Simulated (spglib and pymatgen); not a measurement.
The cell below is in an arbitrary setting: basis, origin, orientation and order of atoms are not standard.

```yaml
crystal:
  lattice:
    - [0.00000, 7.79673, 5.43633]
    - [5.67645, -7.79673, 0.00000]
    - [0.00000, 7.79673, 0.00000]
  atoms:
    - { symbol: Bi, position: [0.97599, 0.15099, 0.81478] }
    - { symbol: Bi, position: [0.47599, 0.75659, 0.42038] }
    - { symbol: Bi, position: [0.49675, 0.65099, 0.79402] }
    - { symbol: Bi, position: [0.99675, 0.25659, 0.39962] }
    - { symbol: Fe, position: [0.48637, 0.20379, 0.10720] }
    - { symbol: Fe, position: [0.98637, 0.70379, 0.10720] }
    - { symbol: Fe, position: [0.48637, 0.20379, 0.60720] }
    - { symbol: Fe, position: [0.98637, 0.70379, 0.60720] }
    - { symbol: O, position: [0.67903, 0.90109, 0.06344] }
    - { symbol: O, position: [0.79371, 0.40109, 0.04556] }
    - { symbol: O, position: [0.58701, 0.17447, 0.72724] }
    - { symbol: O, position: [0.17903, 0.00649, 0.16884] }
    - { symbol: O, position: [0.67903, 0.90109, 0.66024] }
    - { symbol: O, position: [0.29371, 0.50649, 0.15096] }
    - { symbol: O, position: [0.08701, 0.73311, 0.28588] }
    - { symbol: O, position: [0.79371, 0.40109, 0.44876] }
    - { symbol: O, position: [0.88573, 0.67447, 0.92852] }
    - { symbol: O, position: [0.38573, 0.23311, 0.48716] }
    - { symbol: O, position: [0.17903, 0.00649, 0.76564] }
    - { symbol: O, position: [0.29371, 0.50649, 0.55416] }
```

### Question
Reduce this cell to its standard setting and name the space group.

### Answer
Orthorhombic, point group mmm, Pearson symbol oP20; the primitive cell holds 20 atoms. Sites, in one of the equivalent choices of origin:

Space group Pnma (No. 62); a = 5.6764 Å, b = 7.7967 Å, c = 5.4363 Å, α = β = γ = 90.00°

```
atom  site  symmetry       x       y       z
----  ----  --------  ------  ------  ------
Fe      4b        -1  0.0000  0.0000  0.5000
Bi      4c       .m.  0.0528  0.2500  0.0104
O       4c       .m.  0.0293  0.7500  0.3994
O       8d         1  0.3027  0.0484  0.3073
```

Structure: Materials Project mp-645159, relaxed with DFT. Worked out with spglib and pymatgen to 0.01 Å.
